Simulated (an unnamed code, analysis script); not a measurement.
## CrTe4Au: E(q) by the generalised Bloch theorem: starting state

unnamed code; unnamed-code DFT, two collinear spin channels, from typed moments; PBEsol+U, PAW set soft_1; PAW set soft_1.

A collinear run comes first: it shows whether moments survive, and how large they are.

Contents of input.yaml:

```yaml
crystal:
  lattice:
    - [5.6078991734, 0.0, 0.0]
    - [0.0, 4.04164281, 0.0]
    - [-0.1448778543, 0.0, 7.5716833563]
  atoms:
    - { symbol: Cr, position: [0.0, 0.5, 0.5], spin: 3.0 }
    - { symbol: Te, position: [0.78514469, 0.5, 0.16999537] }
    - { symbol: Te, position: [0.70268527, 0.0, 0.61605974] }
    - { symbol: Te, position: [0.21485531, 0.5, 0.83000463] }
    - { symbol: Te, position: [0.29731473, 0.0, 0.38394026] }
    - { symbol: Au, position: [0.0, 0.0, 0.0] }
magnetization:
  spin_polarized: true
kpoints:
  mp_grid: { grid: [6, 8, 4] }
hamiltonian:
  xc: pbesol
  hubbard:
    projectors: ortho-atomic
    sites: [{ species: Cr, l: d, u_eff: 3.5 }]
  pseudopotentials: { kind: paw, paw: { folder: soft_1 }, xc_functional: pbe }
scf:
  occupations: { method: fermi_dirac, width: 0.05 }
  max_iter: 120
  convergence: { dr2_threshold: 1.0e-08 }
output:
  write_density: true
  write_potential: true
  elf: true
  volumetric_format: npy
```

Command:

```sh
> dft run input.yaml --threads 2 --pin off --max-ram 5632MiB --backend cpu --events-out ev --progress --plain --runs-dir out
```

Q: Predict the spin moment in the atom's sphere.

The site moments add up to 3.05 μB, near the cell's 3.10 μB; the rest lies between the atoms. Symmetry leaves 4 kinds of site among the 6 atoms, and equivalent atoms carry values of equal size.

Valence density in the ac plane at fractional y = 0.000, with atoms of Te and Au within 0.2 Å of it. It is the smooth field of the valence electrons, not physical close to the nuclei.

ELF in the ac plane at fractional y = 0.000, with atoms of Te and Au within 0.2 Å of it.

Spin moment in the atom's sphere by atom:

```
atom  spin moment in the atom's sphere (μB)
 Cr1                                   3.51
 Te2                                  -0.07
 Te3                                  -0.16
 Te4                                  -0.07
 Te5                                  -0.16
 Au6                                   0.00
```

Tables count atoms from 1; parts of the log count from 0.

Spin density in the ac plane at fractional y = 0.000, with atoms of Te and Au within 0.2 Å of it.

Ten even steps from '_' (-4.45 × 1e-2 e/Å³) to '@' (0.62 × 1e-2 e/Å³), each cell a mean:
```
%%%%%%%%%%%%%%%%%%%%%%%%%%%%%%##
##%%%%%%%%%%%%%%%%%%%%%%%%%%%%##
%%%%@@%%%%%%%%%%%%%%%%%%%%%%%%%%
%%%%%%%%%%%%%%%%%%####%%%%@@%%%%
%%%%%%%%%%%%%%%%##****##@@@@%%%%
%%%%%%%%%%%%%%##++==++%%@@@@%%%%
%%%%%%%%%%%%%%##++++++**@@%%##%%
%%@@%%%%%%%%%%##**##==..****++##
%%%%%%##**##%%%%%%@@%%----::--**
%%##++----++%%@@@@@@%%++..__--##
%%**::__::**%%@@@@@@##--..::++##
%%++....--##@@@@@@%%##**++**##%%
%%++--++::::%%%%##%%%%####%%%%@@
%%##**%%**--**++**##%%%%%%%%%%%%
%%%%%%@@@@##++==**##%%%%%%%%%%%%
%%%%@@@@%%**++++##%%%%%%%%%%%%%%
%%%%@@@@%%######%%%%%%%%%%%%%%%%
%%%%%%%%%%%%%%%%%%%%%%%%%%%%%%%%
##%%%%%%%%%%%%%%%%%%%%%%%%%%@@%%
##%%%%%%%%%%%%%%%%%%%%%%%%%%%%%%
%%####%%%%%%%%%%%%%%%%%%%%%%##%%
```
Columns run along a (5.6 Å), rows up along c (7.6 Å). Atoms in or near the plane, at fractional coordinates: Te at (0.70, 0.62), Te at (0.30, 0.38), Au at (0.00, 0.00).

Ten steps, logarithmic in the rise over the least value, from '0' (0 e/Å³) to '9' (16 e/Å³), each cell a mean:
```
9852100000001478
7642100000001256
4321000000001123
1110000000111111
0000000011222111
0000000012444211
0000000124787421
0000001135898631
0001111235898521
1112222223565321
1123443222333211
1236886322111110
1247997421100000
0136997321000000
0124664210000000
0112332110000000
1111111000000011
2211000000000122
6531000000001235
8752100000001368
9863100000001479
```
Columns run along a (5.6 Å), rows up along c (7.6 Å). Atoms in or near the plane, at fractional coordinates: Te at (0.70, 0.62), Te at (0.30, 0.38), Au at (0.00, 0.00).

Values, 21 rows by 16 columns, each cell a mean:
```
0.69 0.57 0.45 0.31 0.22 0.11 0.04 0.01 0.01 0.01 0.05 0.15 0.27 0.40 0.50 0.60
0.52 0.47 0.36 0.26 0.19 0.09 0.04 0.02 0.02 0.03 0.05 0.10 0.21 0.33 0.44 0.50
0.38 0.33 0.27 0.22 0.15 0.07 0.04 0.03 0.06 0.14 0.18 0.15 0.16 0.22 0.31 0.37
0.24 0.23 0.21 0.16 0.10 0.05 0.04 0.08 0.25 0.50 0.58 0.48 0.32 0.21 0.20 0.23
0.13 0.13 0.11 0.08 0.05 0.04 0.05 0.21 0.55 0.75 0.74 0.67 0.58 0.42 0.22 0.14
0.07 0.05 0.05 0.04 0.03 0.04 0.11 0.40 0.68 0.67 0.54 0.47 0.49 0.49 0.39 0.18
0.09 0.04 0.04 0.04 0.04 0.06 0.18 0.49 0.61 0.48 0.24 0.13 0.23 0.41 0.44 0.30
0.14 0.07 0.08 0.11 0.13 0.15 0.26 0.49 0.52 0.34 0.08 0.04 0.08 0.31 0.46 0.39
0.17 0.15 0.26 0.37 0.39 0.36 0.40 0.52 0.50 0.33 0.10 0.05 0.11 0.34 0.50 0.43
0.19 0.29 0.51 0.57 0.51 0.46 0.50 0.59 0.57 0.42 0.28 0.22 0.30 0.47 0.56 0.39
0.22 0.46 0.57 0.48 0.36 0.34 0.41 0.54 0.63 0.54 0.43 0.43 0.50 0.58 0.51 0.27
0.27 0.51 0.48 0.29 0.11 0.10 0.25 0.44 0.56 0.51 0.44 0.46 0.50 0.46 0.29 0.16
0.27 0.47 0.42 0.19 0.04 0.04 0.17 0.41 0.53 0.41 0.26 0.23 0.23 0.18 0.11 0.10
0.21 0.42 0.43 0.26 0.08 0.07 0.25 0.49 0.57 0.37 0.13 0.07 0.06 0.05 0.05 0.07
0.13 0.33 0.46 0.44 0.33 0.33 0.49 0.64 0.61 0.30 0.07 0.03 0.03 0.03 0.04 0.05
0.10 0.20 0.40 0.54 0.58 0.63 0.71 0.73 0.51 0.16 0.04 0.04 0.05 0.06 0.08 0.09
0.19 0.17 0.21 0.36 0.55 0.69 0.71 0.56 0.25 0.07 0.04 0.06 0.09 0.14 0.18 0.20
0.32 0.29 0.22 0.18 0.21 0.31 0.33 0.21 0.07 0.03 0.04 0.09 0.16 0.22 0.26 0.30
0.47 0.43 0.35 0.24 0.14 0.09 0.07 0.04 0.02 0.02 0.05 0.12 0.21 0.27 0.35 0.44
0.59 0.51 0.44 0.32 0.20 0.08 0.03 0.01 0.01 0.02 0.06 0.15 0.24 0.34 0.47 0.57
0.79 0.59 0.48 0.35 0.23 0.11 0.03 0.01 0.01 0.02 0.06 0.16 0.27 0.40 0.53 0.69
```
Columns run along a (5.6 Å), rows up along c (7.6 Å). Atoms in or near the plane, at fractional coordinates: Te at (0.70, 0.62), Te at (0.30, 0.38), Au at (0.00, 0.00).

Measured cost of this study's runs, whether or not they are used above (unnamed code, CrTe4Au, 6 atoms, cutoff 420 eV), on shared hosts:

| run | level | k-mesh | hardware | runs | wall time |
| --- | --- | --- | --- | --- | --- |
| SCF | PBEsol+U, spin-polarised | 6×8×4 | 2 threads of Arm Neoverse V2 | 1 | 16 min |
| SCF, from a saved state | PBEsol+U, spin-polarised | 7×10×5 | 4 threads of Arm Neoverse V2 | 1 | 32 s |
| SCF, from a saved state | PBEsol+U, spin spiral | 8×8×4 | 4 threads of Arm Neoverse V2 | 7 | 6.9 to 11 min each |
| SCF, from a saved state (stopped at its time limit) | PBEsol+U, spin spiral | 8×8×4 | 4 threads of Arm Neoverse V2 | 1 | 8.5 min |

Each time is that of one step. Some steps read the files of earlier runs, which need not all be listed here.

[Logs and program files are shortened in this print: banners, set-up blocks, solver, clock and traceback lines can be left out without a mark of their own.]

[Logs are printed without paths, hosts, clocks, repeated set-up lines and the standing remarks that a program may print on its own settings, such as how far it seeks lower states.]

[Hosts, paths, dates, database ids (printed as entryN), source tags and the programs' standing remarks are cut or masked in the printed files.]
